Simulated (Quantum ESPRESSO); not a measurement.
K₂TlGaF₆, space group I4/mmm (No. 139):

```
CELL_PARAMETERS angstrom
      0.00000     4.50667     4.64324
      4.50667     0.00000     4.64324
      4.50667     4.50667     0.00000
ATOMIC_POSITIONS crystal
  K  0.75000 0.75000 0.75000
  K  0.25000 0.25000 0.25000
  Tl 0.50000 0.50000 0.50000
  Ga 0.00000 0.00000 0.00000
  F  0.78719 0.21281 0.21281
  F  0.21281 0.78719 0.78719
  F  0.21281 0.78719 0.21281
  F  0.78719 0.21281 0.78719
  F  0.20958 0.20958 0.79042
  F  0.79042 0.79042 0.20958
```
The cell was made here from a computed Materials Project entry: strained by +2 % along the cube axis and by -1 % across it, atoms relaxed (PBE without dispersion, pw.x of a modified build of Quantum ESPRESSO, symmetry kept). The parent is K2TlGaF6 in Fm-3m; whether this form has been observed was not checked. Stability against distortions was not tested.

```json
[
 {"site": "K", "Wyckoff letter": "d", "site symmetry": "-4m2"},
 {"site": "Tl", "Wyckoff letter": "b", "site symmetry": "4/mmm"},
 {"site": "Ga", "Wyckoff letter": "a", "site symmetry": "4/mmm"},
 {"site": "F1", "Wyckoff letter": "h", "site symmetry": "m2m"},
 {"site": "F2", "Wyckoff letter": "e", "site symmetry": "4mm"}
]
```

Cores are frozen. Against all-electron runs on small test molecules, this scheme's |Vzz| missed by −8 % on Ga, −6 to +4 % (−29 % in KF) on F. Tl had no test against all-electron runs. Spin–orbit coupling is left out, a limit on Tl.

Task: Where does symmetry force the field gradient to vanish or to be axial, and what does the PAW reconstruction of the field gradient on a scalar-relativistic PBE ground state (Quantum ESPRESSO, JTH datasets) give?

Result: 
```
site                                by symmetry  Vzz (a.u.)   η_Q
----  -----------------------------------------  ----------  ----
K     axial, η = 0 (an axis of order 3 or more)  under 0.02     –
Tl    axial, η = 0 (an axis of order 3 or more)       0.394  0.00
Ga    axial, η = 0 (an axis of order 3 or more)       0.123  0.00
F1                                    η is free       0.948  0.03
F2    axial, η = 0 (an axis of order 3 or more)       0.915  0.00
```
